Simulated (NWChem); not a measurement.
System: C$_{2}$H$_{7}$NSi; SMILES C(/[SiH3])=N/C

Results from NWChem. Medium grid unless said otherwise, to which SCAN and Minnesota functionals are sensitive. Coordinates come from a B3LYP/6-31G* (spherical d) optimisation. Hybrids' shares of exact exchange are those that their runs print; pure functionals count as 0. The functionals differ in more than this share.

| row | share of exact exchange | orbital gap (eV) |
|---|---|---|
| PBE/def2-TZVP | 0.00 | 3.52 |
| r2SCAN/def2-TZVP | 0.00 | 3.95 |
| TPSSh/def2-TZVP | 0.10 | 4.73 |
| B3LYP/def2-TZVP | 0.20 | 5.49 |
| PBE0/def2-TZVP | 0.25 | 5.93 |
| PW6B95/def2-TZVP | 0.28 | withheld |

Task: Fit a straight line of the last column on the one before it, predict the withheld value, and compare with the run.

Result: 
1. Means of the 5 shown rows: x = 0.110, y = 4.724. Slope Σ(x − x̄)(y − ȳ)/Σ(x − x̄)² = 0.4553/0.05200 = 8.756; intercept 3.761.
2. The shown rows scatter about the line by 0.144 (root mean square); the largest residual is -0.24, at PBE/def2-TZVP.
3. At x = 0.28 (PW6B95/def2-TZVP; beyond the shown range) the line gives 6.21.
4. The run gives 6.13, -0.08 from the line, 0.6 times the scatter.
